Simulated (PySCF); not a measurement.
Gas-phase reaction: 2 B₃N₃Cl₃H₃ ⇌ 3 BCl₂ + 3 BH₂ + 3 N₂

Method: PySCF energies (xtb for GFN2) plus ideal-gas RRHO corrections (1 bar). S°(298 K) at PBE0/def2-TZVP differs from the NASA 1993 table for BH₂ (+14 J/mol/K); whether the harmonic model or the table's entry is off was not settled. † marks an energy on the PBE0/def2-TZVP geometry and frequencies; other levels use their own. CCSD(T) freezes the core. Open shells (unrestricted): BCl₂ (multiplicity 2), BH₂ (multiplicity 2); the rest are closed-shell singlets. GFN2 has no spin-polarisation term. CCSD(T) isn't extrapolated to the basis-set limit. The harmonic model lacks anharmonicity and excited electronic states, which grow with temperature; levels with a mode under 35 cm⁻¹ are left out. Soft modes under 120 cm⁻¹ make the harmonic entropy rough for B₃N₃Cl₃H₃.

ΔH° and ΔS° at 298 K: BLYP/def2-TZVP† 2629 kJ, 1204 J/K; CCSD(T)/def2-SVP† 2804 kJ, 1204 J/K; GFN2-xTB 3319 kJ, 1190 J/K; HF/def2-TZVP† 2368 kJ, 1204 J/K.

**Question.** With the heat capacities included, give log10 K (1 bar) at 1000, 1400, 1600, 1800, 2500 K from BLYP/def2-TZVP†, CCSD(T)/def2-SVP†, GFN2-xTB, HF/def2-TZVP†.

**Answer.** 
| T (K) | BLYP/def2-TZVP† | CCSD(T)/def2-SVP† | GFN2-xTB | HF/def2-TZVP† |
|---|---|---|---|---|
| 1000 | -74.5 | -83.6 | -111.4 | -60.8 |
| 1400 | -35.7 | -42.3 | -62.5 | -26.0 |
| 1600 | -23.8 | -29.5 | -47.3 | -15.2 |
| 1800 | -14.5 | -19.6 | -35.6 | -6.9 |
| 2500 | 5.9 | 2.3 | -9.6 | 11.4 |
